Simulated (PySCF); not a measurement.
Gas-phase reaction: BH₂ + CH₂ + C₂H₅ ⇌ B(CH₃)₃

Method: PySCF energies plus ideal-gas RRHO corrections (1 bar). S°(298 K) at PBE0/def2-TZVP differs from the NASA 1993 table for BH₂ (+14 J/mol/K), C₂H₅ (+9 J/mol/K); whether the harmonic model or the table's entry is off was not settled. † marks an energy on the PBE0/def2-TZVP geometry and frequencies; other levels use their own. 6-31G* has spherical d functions here. Open shells (unrestricted): BH₂ (multiplicity 2), CH₂ (multiplicity 3), C₂H₅ (multiplicity 2); the rest are closed-shell singlets. B3LYP is the form with VWN-RPA correlation. Methyl groups turn as free rotors in B(CH₃)₃. The harmonic model lacks anharmonicity and excited electronic states, which grow with temperature; levels with a mode under 35 cm⁻¹ are left out. Internal rotation in C₂H₅ is treated as a harmonic vibration of one conformer, which makes the entropy rough.

ΔH° and ΔS° at 298 K: B3LYP/6-31G* -922 kJ, -328 J/K; B3LYP/def2-TZVP† -910 kJ, -328 J/K; BLYP/def2-TZVP† -900 kJ, -328 J/K; HF/6-31G* -674 kJ, -328 J/K; HF/def2-TZVP† -667 kJ, -328 J/K.

### Question
With the heat capacities included, give log10 K (1 bar) at 800, 1600, 1800, 2000, 2500 K from B3LYP/6-31G*, B3LYP/def2-TZVP†, BLYP/def2-TZVP†, HF/6-31G*, HF/def2-TZVP†.

### Answer
```csv
T (K),B3LYP/6-31G*,B3LYP/def2-TZVP†,BLYP/def2-TZVP†,HF/6-31G*,HF/def2-TZVP†
800,42.6,41.9,41.2,26.5,26.1
1600,12.4,12.1,11.7,4.3,4.2
1800,9.1,8.8,8.5,1.8,1.8
2000,6.4,6.2,5.9,-0.1,-0.2
2500,1.7,1.5,1.3,-3.6,-3.6
```
